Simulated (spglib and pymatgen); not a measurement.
**Ba(YTe₂)₂ in Pnma**

Space group Pnma (No. 62); a = 13.804 Å, b = 4.491 Å, c = 16.296 Å, α = β = γ = 90.00°

```csv
atom,site,symmetry,x,y,z
Ba,4c,.m.,0.2386,0.2500,0.6696
Y,4c,.m.,0.0589,0.2500,0.8904
Y,4c,.m.,0.0811,0.2500,0.4035
Te,4c,.m.,0.0276,0.7500,0.2842
Te,4c,.m.,0.0901,0.2500,0.0760
Te,4c,.m.,0.2957,0.2500,0.3394
Te,4c,.m.,0.3732,0.2500,0.0284
```

The cell is strained by +2 % along [001]; perpendicular directions and fractional coordinates are kept.

Task: Which space group has the crystal after this change?

Result: Orthorhombic, point group mmm (order 8, from 8), Pearson symbol oP28. Sites in one of the equivalent settings:

Space group Pnma (No. 62); a = 13.804 Å, b = 4.491 Å, c = 16.622 Å, α = 90.00°, β = 90.00°, γ = 90.00°

```
atom  site  symmetry       x       y       z
----  ----  --------  ------  ------  ------
Ba      4c       .m.  0.2386  0.2500  0.6696
Y       4c       .m.  0.0589  0.2500  0.8904
Y       4c       .m.  0.0811  0.2500  0.4035
Te      4c       .m.  0.0276  0.7500  0.2842
Te      4c       .m.  0.0901  0.2500  0.0760
Te      4c       .m.  0.2957  0.2500  0.3394
Te      4c       .m.  0.3732  0.2500  0.0284
```

Structure: Materials Project mp-17872, relaxed with DFT. By spglib and pymatgen, symprec 0.01 Å.
